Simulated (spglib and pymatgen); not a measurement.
ErSb in Fm-3m

Space group Fm-3m (No. 225); a = b = c = 6.141 Å, α = β = γ = 90.00°

```
atom  site  symmetry       x       y       z
----  ----  --------  ------  ------  ------
Er      4a      m-3m  0.0000  0.0000  0.0000
Sb      4b      m-3m  0.5000  0.5000  0.5000
```

Question: What layers does a cut along (001) meet, and what is the surface unit cell?

Answer: Surface mesh 4.342 Å × 4.342 Å, angle 90.0°, area 18.85 Å². The stacking repeats (up to a lateral shift) every 3.070 Å. Layers (atoms within 0.1 Å grouped), per mesh:

| layer | height (Å) | atoms | gap to next (Å) |
|---|---|---|---|
| 1 | 0.00 | Er Sb | 3.07 |

The structure is the DFT-relaxed one (GGA, GGA+U or r2SCAN) of Materials Project entry mp-2191. Analysis: spglib and pymatgen, 0.01 Å.
